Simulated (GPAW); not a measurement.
## SnGeH2 (chair-type functionalised monolayer): G0W0 with GPAW, start to end

How does a plane-wave GW calculation on SnGeH2 (chair-type functionalised monolayer) run from the first input to the gap?

Method: LDA and many-body steps on it, plane waves, in GPAW 26.7.0.

Most raw output is cut from this account.

**1. The starting structure**

The cell holds 4 atoms: 1 Ge, 1 Sn and 2 H. Cell: a = 4.222 Å, b = 4.222 Å, c = 15.000 Å, α = 90.0°, β = 90.0°, γ = 120.0°. Vacuum lies along c.

As a file:

```
Ge Sn H
1.0
     4.22212    0.00000    0.00000
    -2.11106    3.65646    0.00000
     0.00000    0.00000   15.00000
Ge Sn H
1 1 2
Direct
  0.33333 0.66667 0.53491
  0.66667 0.33333 0.47746
  0.33333 0.66667 0.63444
  0.66667 0.33333 0.36556
```

The start is a generated structure, not a measured one.

**2. Relaxation**

This step: GPAW 26.7.0; DFT, LDA, plane waves, PAW.

A relaxation at this level of theory: leftover forces would pass straight into the levels.

File run.py:

```python
import json
import numpy as np
from gpaw.mpi import world
from ase import Atoms
from ase.constraints import FixSymmetry
from ase.filters import FrechetCellFilter
from ase.optimize import BFGS
from gpaw import GPAW, PW, FermiDirac

atoms = Atoms(['Ge', 'Sn', 'H', 'H'],
    cell=[[4.2221215000, 0.0000000000, 0.0000000000],
      [-2.1110607500, 3.6564644769, 0.0000000000],
      [0.0000000000, 0.0000000000, 15.0000000000]],
    scaled_positions=[[0.3333333333, 0.6666666667, 0.5349111111],
      [0.6666666667, 0.3333333333, 0.4774555556],
      [0.3333333333, 0.6666666667, 0.6344377777],
      [0.6666666667, 0.3333333333, 0.3655622223]],
    pbc=(True, True, False))
atoms.set_constraint(FixSymmetry(atoms))
atoms.calc = GPAW(mode=PW(700),
    xc='LDA',
    kpts={'size': (6, 6, 1), 'gamma': True},
    occupations=FermiDirac(0.02),
    convergence={'density': 1e-5},
    txt='relax.txt')
steps = []
opt = BFGS(FrechetCellFilter(atoms, mask=[1, 1, 0, 0, 0, 1]), logfile='bfgs.log')
opt.attach(lambda: steps.append([atoms.get_potential_energy(), atoms.cell[:], atoms.positions.copy(), atoms.get_forces()]))
converged = opt.run(fmax=0.03, steps=50)
res = {'converged': bool(converged), 'steps': steps, 'cell': atoms.cell[:], 'frac': atoms.get_scaled_positions()}

if world.rank == 0:
    with open('result.json', 'w') as f:
        json.dump(res, f, default=lambda x: x.tolist())
```

Run with:

```bash
$ mpirun -n 4 gpaw python run.py
```

Wall time 70 s (4 MPI ranks of Arm Neoverse V2, shared host); peak memory 1.4 GiB.

The steps of the relaxation:

| step | energy less that of the first step (eV) | largest force (eV/Å) |
| --- | --- | --- |
| 1 | 0.0000 | 1.3845 |
| 2 | -0.0392 | 0.5734 |
| 3 | -0.0496 | 0.0810 |
| 4 | -0.0506 | 0.0495 |
| 5 | -0.0523 | 0.1080 |
| 6 | -0.0544 | 0.1308 |
| 7 | -0.0561 | 0.1338 |
| 8 | -0.0568 | 0.0889 |
| 9 | -0.0570 | 0.0468 |
| 10 | -0.0571 | 0.0444 |
| 11 | -0.0572 | 0.0524 |
| 12 | -0.0573 | 0.0428 |
| 13 | -0.0574 | 0.0196 |

The atoms that moved most (Å):

| atom | dx | dy | dz | length |
| --- | --- | --- | --- | --- |
| Ge1 | 0.000 | 0.000 | -0.050 | 0.050 |
| Sn2 | 0.000 | 0.000 | 0.037 | 0.037 |
| H3 | 0.000 | 0.000 | 0.013 | 0.013 |

The relaxed structure:

```
Ge Sn H
1.0
     4.27505    0.00000    0.00000
    -2.13753    3.70231    0.00000
     0.00000    0.00000   15.00000
Ge Sn H
1 1 2
Direct
  0.33333 0.66667 0.53157
  0.66667 0.33333 0.47993
  0.33333 0.66667 0.63530
  0.66667 0.33333 0.36557
```

**3. Ground state**

The ground-state density comes first.

File run.py:

```python
import json
import numpy as np
from gpaw.mpi import world
from ase import Atoms
from gpaw import GPAW, PW, FermiDirac

atoms = Atoms(['Ge', 'Sn', 'H', 'H'],
    cell=[[4.2750542115, 0.0000000000, 0.0000000000],
      [-2.1375271057, 3.7023055497, 0.0000000000],
      [0.0000000000, 0.0000000000, 15.0000000000]],
    scaled_positions=[[0.3333333333, 0.6666666667, 0.5315686324],
      [0.6666666667, 0.3333333333, 0.4799340871],
      [0.3333333333, 0.6666666667, 0.6352956762],
      [0.6666666667, 0.3333333333, 0.3655651338]],
    pbc=(True, True, False))
calc = GPAW(mode=PW(600),
    xc='LDA',
    kpts={'size': (9, 9, 1), 'gamma': True},
    occupations=FermiDirac(0.001),
    nbands=-8,
    convergence={'density': 1e-6, 'bands': -3},
    maxiter=100,
    txt='gs.txt')
atoms.calc = calc
res = {'energy': atoms.get_potential_energy()}
kpts = calc.get_ibz_k_points()
res['kpts'] = kpts
res['eigenvalues'] = [calc.get_eigenvalues(kpt=k) for k in range(len(kpts))]
res['n_electrons'] = calc.get_number_of_electrons()
calc.write('gs.gpw')

if world.rank == 0:
    with open('result.json', 'w') as f:
        json.dump(res, f, default=lambda x: x.tolist())
```

Run with:

```bash
$ mpirun -n 4 gpaw python run.py
```

Elapsed: 8.5 s, on 4 MPI ranks; peak memory 0.92 GiB.

Numbers from this step:

* total energy: -15.98 eV
* gap: 0.8479 eV
* k of the valence top: 0, 0, 0
* k of the conduction bottom: 0, 0, 0
* least direct gap: 0.8479 eV

The gap is direct, at Γ.

**4. Empty states on the mesh, 6×6×1 mesh, 260 bands**

The sums over transitions need many empty states on a uniform mesh; this step solves for them.

File run.py:

```python
import json
import numpy as np
from gpaw.mpi import world
from gpaw import GPAW

calc = GPAW('gs.gpw').fixed_density(kpts={'size': (6, 6, 1), 'gamma': True},
    nbands=303,
    convergence={'bands': 260},
    txt='nscf.txt')
calc.write('full.gpw', mode='all')
res = {}
kpts = calc.get_ibz_k_points()
res['kpts'] = kpts
res['eigenvalues'] = [calc.get_eigenvalues(kpt=k) for k in range(len(kpts))]
res['n_electrons'] = calc.get_number_of_electrons()

if world.rank == 0:
    with open('result.json', 'w') as f:
        json.dump(res, f, default=lambda x: x.tolist())
```

Run with:

```bash
$ mpirun -n 4 gpaw python run.py
```

It took 3 min on 4 MPI ranks; peak memory 1.7 GiB.

Numbers from this step:

* gap: 0.8479 eV
* k of the valence top: 0, 0, 0
* k of the conduction bottom: 0, 0, 0
* least direct gap: 0.8479 eV
* k points computed: 7
* lowest point of the top converged band, above the valence top: 58.2326 eV

On this mesh the gap is 0.848 eV.

**5. Screening and self-energy, 6×6×1 mesh, 116 bands, screening to 36 eV**

G0W0 replaces the xc potential by the self-energy, built once from these orbitals. Only a window of levels is corrected, while the sums run over the empty bands that the input names.

This step: G0W0 on LDA, plane waves, PAW.

File run.py:

```python
import json
import numpy as np
from gpaw.mpi import world
from gpaw.response.g0w0 import G0W0

gw = G0W0('full.gpw',
    filename='gw',
    kpts=[0],
    bands=(8, 12),
    ecut=36,
    nbands=116,
    truncation='2D',
    integrate_gamma='sphere',
    q0_correction=True,
    frequencies={'type': 'nonlinear', 'domega0': 0.15, 'omega2': 15.0},
    eta=0.1,
    nblocksmax=True)
gw.calculate()
res = {mode: {k: v for k, v in r.items() if k != 'sigma_eskwn'}
       for mode, r in gw.all_results.items()}

if world.rank == 0:
    with open('result.json', 'w') as f:
        json.dump(res, f, default=lambda x: x.tolist())
```

Run with:

```bash
$ mpirun -n 4 gpaw python run.py
```

Wall time 50 s (4 MPI ranks); peak memory 2.1 GiB; 3.3 min of CPU time.

Numbers from this step:

| Item | Value |
| --- | --- |
| G0W0 gap on the points computed | 1.933 eV |
| least direct G0W0 gap on the computed points | 1.933 eV |
| Z at the valence top | 0.7016 |
| Z at the conduction bottom | 0.6898 |
| starting gap on the mesh | 0.8479 eV |
| k of the valence top | 0, 0, 0 |
| k of the conduction bottom | 0, 0, 0 |

The gap on the mesh goes from 0.85 eV to 1.93 eV, a correction of +1.09 eV.

Limits: finite bands, cutoff and mesh; no spin-orbit coupling. v1 is the top filled band, c1 the lowest empty one. Levels before and after the correction, in eV, zero at the valence-band top of each column:

|  | conduction bottom | valence top |
| --- | --- | --- |
| Kohn-Sham | 0.85 | 0.00 |
| G0W0 | 1.93 | 0.00 |

|  | level | energy (eV) |
| --- | --- | --- |
| Kohn-Sham | Γ v2-v1 | 0.000 |
| Kohn-Sham | Γ c1 | 0.848 |
| Kohn-Sham | Γ c2 | 3.685 |
| G0W0 | Γ v2-v1 | 0.000 |
| G0W0 | Γ c1 | 1.933 |
| G0W0 | Γ c2 | 4.316 |

**6. Where the time went**

Times are wall times on 4 MPI ranks of Arm Neoverse V2, shared host, good to a factor of about two.

| step | time | share | memory (GiB) |
| --- | --- | --- | --- |
| relaxation | 70 s | 23 % | 1.4 |
| ground state | 8.5 s | 3 % | 0.92 |
| empty states on the mesh | 3 min | 58 % | 1.7 |
| screening and self-energy | 50 s | 16 % | 2.1 |

**7. Summary of results**

| Item | Value |
| --- | --- |
| LDA gap | 0.85 eV, direct |
| G0W0 gap on the mesh | 1.93 eV |
| GW settings | 6×6×1 mesh, 116 bands, screening to 36 eV, full frequency, Hilbert transform |
| known limits | not at the basis limit; no spin-orbit coupling |

**Reading.** G0W0 moves the gap on the mesh from 0.85 eV to 1.93 eV (+1.09 eV), with Z of 0.70 and 0.69 at the edges. Only 1 of the mesh's irreducible points was corrected, so a valley elsewhere could overtake. The dearest step here is «empty states on the mesh». Bands and cutoff are finite, so the gap is not at the basis limit. The miss can reach some tenths of an eV and take either sign; the mesh is an error of its own. These stock PAW sets were not made for GW; the filled d or f shell of Ge lies in the frozen core, which bears on start and correction. In the G0W0 run levels were corrected at 1 k point alone, so a gap called «on the mesh» is the least over those, and an edge elsewhere would be missed. Mesh or cutoff lie under what a gap needs, so these runs test behaviour and cost; their gaps are not to be quoted. The many-body steps are scalar-relativistic: spin-orbit coupling is not in them.

[Paths, hosts, dates, memory and timing lines, banners, echoed tables and standing remarks are left out of the program output.]

[Logs are printed without paths, hosts, clocks, repeated set-up lines and the standing remarks that a program may print on its own settings, such as how far it seeks lower states.]

[Runs of the session that timed out or met a known fault of the program may be left out.]

[Hosts, paths, dates, database ids (printed as entryN), source tags and the programs' standing remarks are cut or masked in the printed files.]
